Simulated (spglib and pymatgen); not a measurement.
PrCd₁₁: one structure

Space group Pm-3m (No. 221); a = 9.352 Å, b = 9.352 Å, c = 9.352 Å, α = 90.00°, β = 90.00°, γ = 90.00°

```tsv
atom	site	symmetry	x	y	z
Pr	3d	4/mm.m	0.0000	0.0000	0.5000
Cd	1b	m-3m	0.5000	0.5000	0.5000
Cd	8g	.3m	0.1576	0.1576	0.1576
Cd	12i	m.m2	0.0000	0.3454	0.3454
Cd	12j	m.m2	0.2663	0.2663	0.5000
```

Primitive lattice vectors (Å):
```
9.3520  0.0000  0.0000
0.0000  9.3520  0.0000
0.0000  0.0000  9.3520
```

**Question.** Give the reciprocal lattice vectors (with 2π) and the volume of the Brillouin zone.

**Answer.** rows in 1/Å:
```
0.6719  0.0000  0.0000
0.0000  0.6719  0.0000
0.0000  0.0000  0.6719
```

Zone volume 0.3033 Å⁻³.

**Question.** Reduce the Γ-centred 3×3×3 Monkhorst–Pack mesh by symmetry and time reversal: how many points are left?

**Answer.** 4 of 27.

The structure is the DFT-relaxed one (GGA, GGA+U or r2SCAN) of Materials Project entry mp-1201245. (spglib and pymatgen; tolerance 0.01 Å.)
